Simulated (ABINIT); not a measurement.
## A self-consistent single point of ScAl (P1, 2 atoms in the cell) with ABINIT

Computed with LDA (PW92), PAW (JTH v2.0 LDA PAW) (plane waves; ABINIT).

This input was run:

```
# ScAl, JTH v2.0 LDA PAW
pp_dirpath "./"
pseudos "Sc.LDA_PW-JTH.xml, Al.LDA_PW-JTH.xml"
acell 6.3690384441 6.3690384441 6.3690384441
rprim
         1.0000000000    0.0000000000    0.0000000000
         0.0000000000    1.0000000000    0.0000000000
         0.0000000000    0.0000000000    1.0000000000
natom 2
ntypat 2
znucl 21 13
typat 1 2
xred
         0.5034720000    0.4908020000    0.5041470000
         0.9965280000    0.0091980000    0.9958530000
ecut 30 Ha
pawecutdg 60 Ha
occopt 7
tsmear 0.00734986
nband 12
kptopt 1
ngkpt 9 9 9
nshiftk 1
shiftk 0 0 0
nstep 60
toldfe 1.0e-09
prtwf 0
prtden 0
```

Output, abridged:

```
 Symmetries : space group P1 (#  1); Bravais aP (primitive triclinic)

 -outvars: echo values of preprocessed input variables --------
            acell      6.3690384441E+00  6.3690384441E+00  6.3690384441E+00 Bohr
             ecut      3.00000000E+01 Hartree
              ixc       -1012
         kptrlatt        9    0    0      0    9    0      0    0    9
          kptrlen      5.73213460E+01
            natom           2
            nband          12
            ngfft          32      32      32
          ngfftdg          48      48      48
             nkpt         365
            nstep          60
             nsym           1
           ntypat           2
           occopt           7
        pawecutdg      6.00000000E+01 Hartree
          spgroup           1
           toldfe      1.00000000E-09 Hartree
           tsmear      7.34986000E-03 Hartree
            typat      1  2
           useylm           1
             xred      5.0347200000E-01  4.9080200000E-01  5.0414700000E-01
                       9.9652800000E-01  9.1980000000E-03  9.9585300000E-01
            znucl       21.00000   13.00000

== DATASET  1 ==================================================================

 Real(R)+Recip(G) space primitive vectors, cartesian coordinates (Bohr,Bohr^-1):
 R(1)=  6.3690384  0.0000000  0.0000000  G(1)=  0.1570096  0.0000000  0.0000000
 R(2)=  0.0000000  6.3690384  0.0000000  G(2)=  0.0000000  0.1570096  0.0000000
 R(3)=  0.0000000  0.0000000  6.3690384  G(3)=  0.0000000  0.0000000  0.1570096
 Unit cell volume ucvol=  2.5835782E+02 bohr^3
 Angles (23,13,12)=  9.00000000E+01  9.00000000E+01  9.00000000E+01 degrees

 Coarse grid specifications (used for wave-functions):

 getcut: wavevector=  0.0000  0.0000  0.0000  ngfft=  32  32  32
         ecut(hartree)=     30.000   => boxcut(ratio)=   2.03775

 Fine grid specifications (used for densities):

 getcut: wavevector=  0.0000  0.0000  0.0000  ngfft=  48  48  48
         ecut(hartree)=     60.000   => boxcut(ratio)=   2.16136

   1.51254778E+02                                ecore*ucvol(ha*bohr**3)

_setup2: Arith. and geom. avg. npw (full set) are    2026.547    2026.533

--- !BeginCycle
solver: {iscf: 17, nstep: 60, nline: 4, wfoptalg: 10, }
tolerances: {toldfe: 1.00E-09, }
...

     iter   Etot(hartree)      deltaE(h)  residm     nres2
 ETOT  1  -48.120738763835    -4.812E+01 5.786E+00 9.864E+00
 ETOT  2  -49.277964379775    -1.157E+00 3.117E-01 8.088E+00
 ETOT  3  -49.255063790037     2.290E-02 1.317E-01 1.923E+00
 ETOT  4  -49.253488418837     1.575E-03 9.237E-02 9.225E-01
 ETOT  5  -49.250838289534     2.650E-03 4.954E-02 2.936E-02
 ETOT  6  -49.251016245044    -1.780E-04 6.861E-03 2.449E-02
   [... 2 lines left out ...]
 ETOT  9  -49.250962397311     1.557E-07 1.237E-03 8.112E-06
 ETOT 10  -49.250962404864    -7.553E-09 1.175E-03 5.508E-06
 ETOT 11  -49.250962395621     9.243E-09 9.832E-04 7.251E-07
 ETOT 12  -49.250962394674     9.467E-10 1.261E-03 7.900E-08
 ETOT 13  -49.250962394592     8.259E-11 8.913E-04 9.677E-09

 At SCF step   13, etot is converged :
  for the second time, diff in etot=  8.259E-11 < toldfe=  1.000E-09

 Cartesian components of stress tensor (hartree/bohr^3)
  sigma(1 1)=  1.40445548E-04  sigma(3 2)=  3.19423393E-06
  sigma(2 2)=  1.41906321E-04  sigma(3 1)= -1.21834074E-06
  sigma(3 3)=  1.40550789E-04  sigma(2 1)=  2.67593605E-06

 ----iterations are completed or convergence reached----

 reduced coordinates (array xred) for    2 atoms
       0.503472000000      0.490802000000      0.504147000000
       0.996528000000      0.009198000000      0.995853000000
 cartesian forces (eV/Angstrom) at end:
    1     -0.10636095166325     0.28000884888916    -0.12696511445719
    2      0.10636095166325    -0.28000884888916     0.12696511445719
 frms,max,avg= 1.8782771E-01 2.8000885E-01  -4.146E-05  4.790E-05 -3.414E-05 e/A
 length scales=  6.369038444100  6.369038444100  6.369038444100 bohr
              =  3.370349985251  3.370349985251  3.370349985251 angstroms
 Fermi (or HOMO) energy (hartree) =   0.29948   Average Vxc (hartree)=  -0.37038
 Eigenvalues (hartree) for nkpt= 365  k points:
 kpt#   1, nband= 12, wtk=  0.00137, kpt=  0.0000  0.0000  0.0000 (reduced coord)
  -1.49995   -0.72300   -0.72297   -0.72297   -0.01014    0.27410    0.27415    0.39578
   0.39612    0.39634    0.43617    0.43627
      occupation numbers for kpt#   1
   2.00000    2.00000    2.00000    2.00000    2.00000    2.00000    2.00000    0.00000
   0.00000    0.00000    0.00000    0.00000
 prteigrs : prtvol=0 or 1, do not print more k-points.

--- !EnergyTerms
comment             : Components of total free energy in Hartree
kinetic             :  7.39292345663376E+00
hartree             :  1.29084921259556E+01
xc                  : -4.26179646658779E+00
Ewald energy        : -3.31065273070487E+01
psp_core            :  5.85446874441355E-01
local_psp           : -4.12545152245213E+01
spherical_terms     :  8.48560885987987E+00
internal            : -4.92503676812472E+01
'-kT*entropy'       : -5.73574747442570E-04
total_energy        : -4.92509412559947E+01
total_energy_eV     : -1.34018626798318E+03
...

-Cartesian components of stress tensor (GPa)         [Pressure= -4.1474E+00 GPa]
- sigma(1 1)=  4.13204998E+00  sigma(3 2)=  9.39775911E-02
- sigma(2 2)=  4.17502741E+00  sigma(3 1)= -3.58448160E-02
- sigma(3 3)=  4.13514627E+00  sigma(2 1)=  7.87287434E-02

 Calculation completed.
```

The run converged in 13 iterations.

The starting cell comes from a database of computed structures (which also holds hypothetical and non-ambient phases and stackings), without a prior relaxation at this level. Its atoms were displaced at random from the sites of space group no. 221. With a pressure of about -4 GPa the cell is away from its equilibrium volume at this level.

These are the values that this program gave, and no reference: the one-centre exchange-correlation terms come from a truncated expansion.

Cost on one core of a shared machine: roughly 2 min.
